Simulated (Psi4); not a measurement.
Psi4 input (wB97X-D/6-31G*):

```
memory 1500 MB

molecule {
1 2
Al   -0.00000000   -0.00000000   -0.65793774
F     0.00000000    0.00000000    0.95035451
symmetry c1
no_reorient
no_com
}

set {
  basis 6-31G*
  reference uks
  scf_type pk
  dft_radial_points 99
  dft_spherical_points 590
  e_convergence 1e-8
  d_convergence 1e-7
  maxiter 150
}

e = energy('wb97x-d')
print_out(f'\nFINAL {e:.10f} DIPOLE {variable("CURRENT DIPOLE")[0]:.6f} {variable("CURRENT DIPOLE")[1]:.6f} {variable("CURRENT DIPOLE")[2]:.6f}\n')
```

From the last part of the output:

```
  HONO-1 :   10  A 1.9996273
  HONO-0 :   11  A 1.0000000
  LUNO+0 :   12  A 0.0003727
  LUNO+1 :   13  A 0.0001131
  LUNO+2 :   14  A 0.0001131
  LUNO+3 :   15  A 0.0000031

Computation Completed

Properties will be evaluated at   0.000000,   0.000000,   0.000000 [a0]

Properties computed using the SCF density matrix

 Multipole Moments:

 ------------------------------------------------------------------------------------
     Multipole            Electronic (a.u.)      Nuclear  (a.u.)        Total (a.u.)
 ------------------------------------------------------------------------------------

 L = 1.  Multiply by 2.5417464519 to convert [e a0] to [Debye]
 Dipole X            :          0.0000000            0.0000000            0.0000000
 Dipole Y            :          0.0000000            0.0000000            0.0000000
 Dipole Z            :         -2.0626489           -0.0000001           -2.0626489
 Magnitude           :                                                    2.0626489

 ------------------------------------------------------------------------------------

FINAL -341.9257516956 DIPOLE 0.000000 0.000000 -2.062649

*** Psi4 exiting successfully. Buy a developer a beer!
```

The dipole moment of an ion depends on the origin.
